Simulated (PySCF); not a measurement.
Gas-phase reaction: SbH₃ + 3 C₅H₈ (cyclic) → Sb(CH₃)₃ + 3 C₄H₆ (butadiene)

Energies from PySCF, thermal terms from the rigid-rotor harmonic-oscillator model, ideal gas at 1 bar. † marks an energy on the PBE0/def2-TZVP geometry and frequencies; other levels use their own. MP2 and CCSD(T) freeze the core. All species are closed-shell singlets. Sb: scalar-relativistic def2 core potential, no spin-orbit coupling. MP2 isn't extrapolated to the basis-set limit. CCSD(T) isn't extrapolated to the basis-set limit.

| level | ΔH°(298 K), kJ |
|---|---|
| CCSD(T)/def2-SVP† | 181 |
| HF/def2-TZVP† | … |
| M06-2X/def2-TZVP† | 109 |
| MP2/def2-SVP† | … |
| MP2/def2-TZVPP† | … |
| PBE/def2-TZVP† | … |
| PBE0/def2-TZVP | 163 |
| r2SCAN/def2-TZVP† | 114 |
| LDA/def2-TZVP† | 228 |
| ωB97M-V/def2-TZVP† | 145 |

**Question.** Some entries are withheld; supply them.

**Answer.** 
- HF/def2-TZVP†, ΔH°(298 K), kJ: 98
- MP2/def2-SVP†, ΔH°(298 K), kJ: 204
- MP2/def2-TZVPP†, ΔH°(298 K), kJ: 137
- PBE/def2-TZVP†, ΔH°(298 K), kJ: 117
